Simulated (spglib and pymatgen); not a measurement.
Space group Cmcm (No. 63); a = 4.100 Å, b = 16.703 Å, c = 4.106 Å, α = 90.00°, β = 90.00°, γ = 90.00°

```
atom  site  symmetry       x       y       z
----  ----  --------  ------  ------  ------
Y       4c       m2m  0.0000  0.1082  0.2500
Ni      4c       m2m  0.0000  0.3210  0.2500
Ge      4c       m2m  0.0000  0.4577  0.2500
Ge      4c       m2m  0.0000  0.7493  0.2500
```

Q: Which reflections appear in the electron diffraction pattern down [010]?

A: one of each Friedel pair, out to 0.98 1/Å (kinematic intensities, thin crystal, no double diffraction; above 0.5 % of the strongest):

| hkl | g (1/Å) | d (Å) | I (%) |
|---|---|---|---|
| 002 | 0.487 | 2.053 | 100 |
| 200 | 0.488 | 2.050 | 100 |
| 202 | 0.689 | 1.451 | 50 |
| 2 0 -2 | 0.689 | 1.451 | 50 |
| 004 | 0.974 | 1.027 | 23 |
| 400 | 0.976 | 1.025 | 22 |

Structure: Materials Project mp-1079802, relaxed with DFT. Worked out with spglib and pymatgen to 0.01 Å.
